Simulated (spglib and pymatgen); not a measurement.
## Mo3Pt2N in P4₁32

Space group P4₁32 (No. 213); a = b = c = 6.8583 Å, α = β = γ = 90.00°

```csv
atom,site,symmetry,x,y,z
Mo,12d,..2,0.0496,0.1250,0.7996
Pt,8c,.3.,0.1930,0.1930,0.1930
N,4b,.32,0.8750,0.8750,0.8750
```

In the conventional cell, repeated periodically, the Mo atom at (0.0496, 0.1250, 0.7996) of the first cell is removed; no atom relaxes.

Q: Which space group has the crystal after this change?

A: Monoclinic, point group 2 (order 2, from 24), Pearson symbol mS46. (No energy is implied.) Sites in one of the equivalent settings:

Space group C2 (No. 5); a = b = 9.6992 Å, c = 6.8583 Å, α = β = γ = 90.00°

```csv
atom,site,symmetry,x,y,z
Mo,4c,1,0.2123,0.1627,0.4246
Mo,4c,1,0.9504,0.2500,0.2500
Mo,4c,1,0.4127,0.0377,0.1746
Mo,2b,2,0.5000,0.2004,0.5000
Mo,4c,1,0.4127,0.4623,0.3254
Mo,4c,1,0.2123,0.3373,0.0754
Pt,4c,1,0.1250,0.0680,0.0680
Pt,4c,1,0.1820,0.6250,0.1820
Pt,4c,1,0.1820,0.8750,0.3180
Pt,4c,1,0.1250,0.4320,0.4320
N,2b,2,0.5000,0.6250,0.5000
N,2a,2,0.0000,0.3750,0.0000
N,4c,1,0.3750,0.2500,0.2500
```

Coordinates from mp-570666 of the Materials Project (computed, not measured). Analysis: spglib and pymatgen, 0.01 Å.
